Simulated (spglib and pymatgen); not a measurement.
Ba3SrAg4: a form to analyse

The cell below is in an arbitrary setting: basis, origin, orientation and order of atoms are not standard.

```yaml
crystal:
  lattice:
    - [7.35745, -1.74285, 6.48577]
    - [-10.79763, 1.55958, 0.99954]
    - [-4.23975, -3.35102, 3.79046]
  atoms:
    - { symbol: Ag, position: [0.43143, 0.12743, 0.94324] }
    - { symbol: Ag, position: [0.93143, 0.55763, 0.73624] }
    - { symbol: Ag, position: [0.93143, 0.07373, 0.48364] }
    - { symbol: Ag, position: [0.43143, 0.63783, 0.15144] }
    - { symbol: Ba, position: [0.93143, 0.92263, 0.12704] }
    - { symbol: Ba, position: [0.43143, 0.28203, 0.26634] }
    - { symbol: Ba, position: [0.93143, 0.41713, 0.39324] }
    - { symbol: Sr, position: [0.43143, 0.78173, 0.53054] }
```

Q: Reduce this cell to its standard setting and name the space group.

A: Monoclinic, point group m, Pearson symbol mP8; the primitive cell holds 8 atoms. Sites, in one of the equivalent choices of origin:

Space group Pm (No. 6); a = 6.6009 Å, b = 4.9321 Å, c = 8.6550 Å, α = γ = 90.00°, β = 90.77°

```tsv
atom	site	symmetry	x	y	z
Ba	1b	m	0.3694	0.5000	0.8180
Ba	1a	m	0.8707	0.0000	0.6774
Ba	1a	m	0.6314	0.0000	0.1829
Sr	1b	m	0.1333	0.5000	0.3183
Ag	1b	m	0.6103	0.5000	0.4622
Ag	1b	m	0.8917	0.5000	0.9726
Ag	1a	m	0.3784	0.0000	0.5263
Ag	1a	m	0.1149	0.0000	0.0424
```

Structure: Materials Project mp-1228028, relaxed with DFT. Analysis: spglib and pymatgen, 0.01 Å.
